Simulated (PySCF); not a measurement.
Gas-phase reaction: 3 CH₃SiH ⇌ CH₃SiH₃ + 2 Si + C₂H₆

Computed with PySCF and rigid-rotor harmonic-oscillator thermochemistry at 1 bar. † marks an energy on the PBE0/def2-TZVP geometry and frequencies. Open shells (unrestricted): Si (multiplicity 3); the rest are closed-shell singlets. Spin-orbit splitting is ignored; it lowers the true energy and changes the entropy of Si. CH₃SiH: computed as isolated molecules; such fragments, hydroxides, amides, oligomers or adducts are transient or little studied in the gas.

PBE/def2-TZVP† gives ΔH°(298 K) = 172 kJ.

Question: What do ωB97M-V/def2-TZVP†, HF/def2-TZVP†, PBE0/def2-QZVP† give?

Answer: ωB97M-V/def2-TZVP†: 195 kJ; HF/def2-TZVP†: -24 kJ; PBE0/def2-QZVP†: 150 kJ. For scale, ΔH°(298 K) is 172 kJ at this level, 195 kJ at ωB97M-V/def2-TZVP†, and runs from -40 to 280 kJ over the 20 levels computed.
